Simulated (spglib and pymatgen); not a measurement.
Space group P-4n2 (No. 118); a = 7.092 Å, b = 7.092 Å, c = 7.356 Å, α = 90.00°, β = 90.00°, γ = 90.00°

```csv
atom,site,symmetry,x,y,z
In,4e,2..,0.0000,0.0000,0.2431
In,8i,1,0.6522,0.1591,0.0113
Ru,4f,..2,0.3458,0.1542,0.2500
```

All In atoms are moved by 0.15 Å along [010], the rest is kept.

### Question
Which space group has the crystal after this change?

### Answer
Monoclinic, point group m (order 2, from 8), Pearson symbol mP16. Sites in one of the equivalent settings:

Space group Pc (No. 7); a = b = 7.0922 Å, c = 10.2177 Å, α = γ = 90.00°, β = 133.96°

```json
[
 {"atom": "In", "site": "2a", "symmetry": "1", "x": "0.2643", "y": "0.2500", "z": "0.7431"},
 {"atom": "In", "site": "2a", "symmetry": "1", "x": "0.7780", "y": "0.2500", "z": "0.2569"},
 {"atom": "In", "site": "2a", "symmetry": "1", "x": "0.6847", "y": "0.5909", "z": "0.0113"},
 {"atom": "In", "site": "2a", "symmetry": "1", "x": "0.1689", "y": "0.5978", "z": "0.4887"},
 {"atom": "In", "site": "2a", "symmetry": "1", "x": "0.3803", "y": "0.0909", "z": "0.5113"},
 {"atom": "In", "site": "2a", "symmetry": "1", "x": "0.8507", "y": "0.0978", "z": "0.9887"},
 {"atom": "Ru", "site": "2a", "symmetry": "1", "x": "0.9042", "y": "0.9042", "z": "0.2500"},
 {"atom": "Ru", "site": "2a", "symmetry": "1", "x": "0.5958", "y": "0.5958", "z": "0.2500"}
]
```

Coordinates from mp-672326 of the Materials Project (computed, not measured). Analysis: spglib and pymatgen, 0.01 Å.
